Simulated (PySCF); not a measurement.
H₄O₄Zr, charge +1, doublet, geometry from GFN2-xTB of the parent state (such geometries of metal compounds can be far from the true shape) (a state made from the parent by changing its charge; the spin is typed, not shown lowest) (core potentials on Zr); B3LYP/def2-SV(P) (PySCF).

PySCF was given this input:
```python
from pyscf import gto, scf, dft

mol = gto.M(
    atom='''
Zr   -0.000000   -0.000000    0.000000
O     1.497815   -0.632841   -0.965485
H     2.391839   -0.491399   -0.624992
O     0.634016    0.493746    1.711823
H     0.343261    1.321480    2.118689
O    -0.849443    1.528650   -0.719566
H    -1.701134    1.445697   -1.170080
O    -1.282388   -1.389555   -0.026771
H    -1.033967   -2.275778   -0.323617
''',
    basis='def2-sv(p)',
    ecp={'Zr': 'def2-sv(p)'},
    charge=1,
    spin=1,
    verbose=4,
)

mf = dft.UKS(mol)
mf.xc = 'b3lyp'
mf.kernel()
mf.analyze()
```

What the program printed (banner, timings and long lists left out):

```
PySCF version 2.14.0

[INPUT] verbose = 4
[INPUT] num. atoms = 9
[INPUT] num. electrons = 47
[INPUT] charge = 1
[INPUT] spin (= nelec alpha-beta = 2S) = 1
[INPUT] symmetry False subgroup None
[INPUT] Mole.unit = angstrom
[INPUT] Symbol           X                Y                Z      unit          X                Y                Z       unit  Magmom
[INPUT]  1 Zr     0.000000000000   0.000000000000   0.000000000000 AA    0.000000000000   0.000000000000   0.000000000000 Bohr   0.0
[INPUT]  2 O      1.497815000000  -0.632841000000  -0.965485000000 AA    2.830460135265  -1.195896170396  -1.824502227376 Bohr   0.0
[INPUT]  3 H      2.391839000000  -0.491399000000  -0.624992000000 AA    4.519920644054  -0.928609527885  -1.181063710044 Bohr   0.0
[INPUT]  4 O      0.634016000000   0.493746000000   1.711823000000 AA    1.198116598592   0.933044715100   3.234876643731 Bohr   0.0
[INPUT]  5 H      0.343261000000   1.321480000000   2.118689000000 AA    0.648669279244   2.497235279090   4.003741953129 Bohr   0.0
[INPUT]  6 O     -0.849443000000   1.528650000000  -0.719566000000 AA   -1.605214628429   2.888729840316  -1.359782668549 Bohr   0.0
[INPUT]  7 H     -1.701134000000   1.445697000000  -1.170080000000 AA   -3.214677361186   2.731971389105  -2.211130743831 Bohr   0.0
[INPUT]  8 O     -1.282388000000  -1.389555000000  -0.026771000000 AA   -2.423362105429  -2.625878385020  -0.050589858081 Bohr   0.0
[INPUT]  9 H     -1.033967000000  -2.275778000000  -0.323617000000 AA   -1.953914451838  -4.300597140310  -0.611547499253 Bohr   0.0

nuclear repulsion = 216.032102428318
number of shells = 42
number of NR pGTOs = 162
number of NR cGTOs = 88
basis = def2-sv(p)
ecp = {'Zr': 'def2-sv(p)'}

******** <class 'pyscf.dft.uks.UKS'> ********
method = UKS
initial guess = minao
damping factor = 0
level_shift factor = 0
DIIS = <class 'pyscf.scf.diis.CDIIS'>
diis_start_cycle = 1
diis_space = 8
diis_damp = 0
SCF conv_tol = 1e-09
SCF conv_tol_grad = None
SCF max_cycles = 50
direct_scf = True
direct_scf_tol = 1e-13
number electrons alpha = 24  beta = 23
XC library pyscf.dft.libxc version 7.1.2
    S. Lehtola, C. Steigemann, M. J. T. Oliveira, and M. A. L. Marques,  SoftwareX 7, 1–5 (2018)
XC functionals = b3lyp
    P. J. Stephens, F. J. Devlin, C. F. Chabalowski, and M. J. Frisch,  J. Phys. Chem. 98, 11623 (1994)
radial grids:
    Treutler-Ahlrichs [JCP 102, 346 (1995); DOI:10.1063/1.469408] (M4) radial grids

becke partition: Becke, JCP 88, 2547 (1988); DOI:10.1063/1.454033
pruning grids: <function nwchem_prune>
grids dens level: 3
symmetrized grids: False
atomic radii adjust function: <function treutler_atomic_radii_adjust>
small_rho_cutoff = 0
Set gradient conv threshold to 3.16228e-05
tot grids = 117952
init E= -344.315808834038

cycle= 1 E= -349.584006460781  delta_E= -5.27  |g|= 0.842  |ddm|= 3.19

cycle= 2 E= -349.079977052462  delta_E= 0.504  |g|= 1.37  |ddm|=    2
cycle= 3 E= -349.738408239167  delta_E= -0.658  |g|= 0.622  |ddm|= 1.47
cycle= 4 E= -349.838965249401  delta_E= -0.101  |g|= 0.393  |ddm|= 1.03
cycle= 5 E= -349.890109467103  delta_E= -0.0511  |g|= 0.217  |ddm|= 0.789
cycle= 6 E= -349.915871320435  delta_E= -0.0258  |g|= 0.0188  |ddm|= 0.371
cycle= 7 E= -349.915731278862  delta_E= 0.00014  |g|= 0.0273  |ddm|= 0.0233
cycle= 8 E= -349.915846948584  delta_E= -0.000116  |g|= 0.0224  |ddm|= 0.00492
cycle= 9 E= -349.915960259947  delta_E= -0.000113  |g|= 0.0165  |ddm|= 0.012
cycle= 10 E= -349.916002703637  delta_E= -4.24e-05  |g|= 0.0135  |ddm|= 0.00474
cycle= 11 E= -349.916070004588  delta_E= -6.73e-05  |g|= 0.00641  |ddm|= 0.00821
cycle= 12 E= -349.916086631484  delta_E= -1.66e-05  |g|= 0.00249  |ddm|= 0.00487
cycle= 13 E= -349.916089131421  delta_E= -2.5e-06  |g|= 0.00104  |ddm|= 0.00181
cycle= 14 E= -349.916089711052  delta_E= -5.8e-07  |g|= 0.000277  |ddm|= 0.00126
cycle= 15 E= -349.916089792681  delta_E= -8.16e-08  |g|= 0.000152  |ddm|= 0.000703
cycle= 16 E= -349.916089838393  delta_E= -4.57e-08  |g|= 2.8e-05  |ddm|= 0.00083
cycle= 17 E= -349.916089843105  delta_E= -4.71e-09  |g|= 2.84e-05  |ddm|= 0.000351
cycle= 18 E= -349.916089843375  delta_E= -2.7e-10  |g|= 2.17e-05  |ddm|= 4.24e-05
Extra cycle  E= -349.916089838544  delta_E= 4.83e-09  |g|= 0.000105  |ddm|= 0.000124
converged SCF energy = -349.916089838544  <S^2> = 0.76219554  2S+1 = 2.0121586
**** SCF Summaries ****
Total Energy =                        -349.916089838544394
Nuclear Repulsion Energy =             216.032102428318353
One-electron Energy =                 -915.354394598722592
Two-electron Energy =                  349.406202331859845
Two-electron Coulomb Energy =          390.978397550787747
DFT Exchange-Correlation Energy =      -41.572195218927909
**** MO energy ****
                             alpha | beta                alpha | beta
MO #1   energy= -19.3735996969426  | -19.3662512362951  occ= 1 | 1
MO #2   energy= -19.3735602887703  | -19.3662107402417  occ= 1 | 1
MO #3   energy= -19.3734934901557  | -19.3661653041703  occ= 1 | 1
MO #4   energy= -19.3734743488886  | -19.3661472578232  occ= 1 | 1
MO #5   energy= -2.35116537941069  | -2.35264380370241  occ= 1 | 1
MO #6   energy= -1.51046619600966  | -1.51036156399753  occ= 1 | 1
MO #7   energy= -1.50956129930424  | -1.50985368127282  occ= 1 | 1
MO #8   energy= -1.4998616321972   | -1.50147815852726  occ= 1 | 1
MO #9   energy= -1.20371631543875  | -1.18528002326619  occ= 1 | 1
MO #10  energy= -1.18606034642415  | -1.16853868708742  occ= 1 | 1
MO #11  energy= -1.17887829925448  | -1.16140985850567  occ= 1 | 1
MO #12  energy= -1.17863913254132  | -1.16120289871899  occ= 1 | 1
MO #13  energy= -0.726570024932329 | -0.720021425705257 occ= 1 | 1
MO #14  energy= -0.715813701683436 | -0.709596761844227 occ= 1 | 1
MO #15  energy= -0.715750699869396 | -0.709463211416622 occ= 1 | 1
MO #16  energy= -0.710739860067571 | -0.704206591929071 occ= 1 | 1
MO #17  energy= -0.619054958097773 | -0.590540875407051 occ= 1 | 1
MO #18  energy= -0.612872734053979 | -0.5693867367952   occ= 1 | 1
MO #19  energy= -0.578723107375101 | -0.568502459190991 occ= 1 | 1
MO #20  energy= -0.576137627835799 | -0.567803307118472 occ= 1 | 1
MO #21  energy= -0.571082917286709 | -0.550982781455304 occ= 1 | 1
MO #22  energy= -0.568766607388465 | -0.543396154514416 occ= 1 | 1
MO #23  energy= -0.565831879024207 | -0.512528432308791 occ= 1 | 1
MO #24  energy= -0.562071371808433 | -0.476484508455414 occ= 1 | 0
MO #25  energy= -0.222630040664027 | -0.222605825860825 occ= 0 | 0
MO #26  energy= -0.209768622352191 | -0.206062055869876 occ= 0 | 0
MO #27  energy= -0.188519116528847 | -0.183439834025821 occ= 0 | 0
MO #28  energy= -0.17046460141559  | -0.169538010562938 occ= 0 | 0
MO #29  energy= -0.17019276578909  | -0.169141683547606 occ= 0 | 0
MO #30  energy= -0.145332438233159 | -0.141083999017071 occ= 0 | 0
MO #31  energy= -0.142952443091521 | -0.140883549812454 occ= 0 | 0
MO #32  energy= -0.142839169521779 | -0.135644658418777 occ= 0 | 0

spin_pop of  0 Zr 4s       -0.00006
spin_pop of  0 Zr 5s       -0.00445
spin_pop of  0 Zr 6s       -0.00083
spin_pop of  0 Zr 7s        0.00010
spin_pop of  0 Zr 8s       -0.00019
spin_pop of  0 Zr 4px       0.00001
spin_pop of  0 Zr 4py       0.01202
spin_pop of  0 Zr 4pz      -0.00161
spin_pop of  0 Zr 5px      -0.00060
spin_pop of  0 Zr 5py       0.00017
spin_pop of  0 Zr 5pz       0.00002
spin_pop of  0 Zr 6px      -0.00087
spin_pop of  0 Zr 6py      -0.00114
spin_pop of  0 Zr 6pz      -0.00128
spin_pop of  0 Zr 4dxy     -0.01776
spin_pop of  0 Zr 4dyz     -0.00965
spin_pop of  0 Zr 4dz^2    -0.01234
spin_pop of  0 Zr 4dxz     -0.00385
spin_pop of  0 Zr 4dx2-y2   -0.03080
spin_pop of  0 Zr 5dxy     -0.00578
spin_pop of  0 Zr 5dyz     -0.00448
spin_pop of  0 Zr 5dz^2    -0.00337
spin_pop of  0 Zr 5dxz     -0.00142
spin_pop of  0 Zr 5dx2-y2   -0.00062
spin_pop of  1 O 1s       -0.00000
spin_pop of  1 O 2s        0.00526
spin_pop of  1 O 3s       -0.00026
spin_pop of  1 O 2px       0.01375
spin_pop of  1 O 2py       0.09676
spin_pop of  1 O 2pz       0.16863
spin_pop of  1 O 3px      -0.00014
spin_pop of  1 O 3py      -0.00052
spin_pop of  1 O 3pz      -0.00085
spin_pop of  1 O 3dxy      0.00000
spin_pop of  1 O 3dyz      0.00000
spin_pop of  1 O 3dz^2     0.00003
spin_pop of  1 O 3dxz     -0.00001
spin_pop of  1 O 3dx2-y2   -0.00004
spin_pop of  2 H 1s       -0.00711
spin_pop of  2 H 2s       -0.00020
spin_pop of  3 O 1s       -0.00000
spin_pop of  3 O 2s        0.00551
spin_pop of  3 O 3s       -0.00035
spin_pop of  3 O 2px       0.01564
spin_pop of  3 O 2py       0.08836
spin_pop of  3 O 2pz       0.17117
spin_pop of  3 O 3px      -0.00058
spin_pop of  3 O 3py      -0.00080
spin_pop of  3 O 3pz      -0.00060
spin_pop of  3 O 3dxy     -0.00001
spin_pop of  3 O 3dyz     -0.00011
spin_pop of  3 O 3dz^2    -0.00001
spin_pop of  3 O 3dxz      0.00002
spin_pop of  3 O 3dx2-y2    0.00005
spin_pop of  4 H 1s       -0.00710
spin_pop of  4 H 2s       -0.00038
spin_pop of  5 O 1s       -0.00000
spin_pop of  5 O 2s        0.00493
spin_pop of  5 O 3s       -0.00027
spin_pop of  5 O 2px       0.05769
spin_pop of  5 O 2py       0.02501
spin_pop of  5 O 2pz       0.19345
spin_pop of  5 O 3px      -0.00045
spin_pop of  5 O 3py      -0.00021
spin_pop of  5 O 3pz      -0.00112
spin_pop of  5 O 3dxy     -0.00000
spin_pop of  5 O 3dyz      0.00002
spin_pop of  5 O 3dz^2    -0.00000
spin_pop of  5 O 3dxz     -0.00007
spin_pop of  5 O 3dx2-y2    0.00001
spin_pop of  6 H 1s       -0.00720
spin_pop of  6 H 2s       -0.00035
spin_pop of  7 O 1s       -0.00000
spin_pop of  7 O 2s        0.00605
spin_pop of  7 O 3s       -0.00025
spin_pop of  7 O 2px       0.05067
spin_pop of  7 O 2py       0.02967
spin_pop of  7 O 2pz       0.19496
spin_pop of  7 O 3px      -0.00027
spin_pop of  7 O 3py      -0.00002
spin_pop of  7 O 3pz      -0.00200
spin_pop of  7 O 3dxy      0.00000
spin_pop of  7 O 3dyz     -0.00006
spin_pop of  7 O 3dz^2    -0.00006
spin_pop of  7 O 3dxz      0.00005
spin_pop of  7 O 3dx2-y2    0.00001
spin_pop of  8 H 1s       -0.00720
spin_pop of  8 H 2s       -0.00034
In total            24.00000 | 23.00000

WARN: System has nonzero charge 1; the dipole moment is origin-dependent.
Location of origin: [0. 0. 0.]

Dipole moment(X, Y, Z, Debye): -0.01235, -0.01733,  0.03160
```
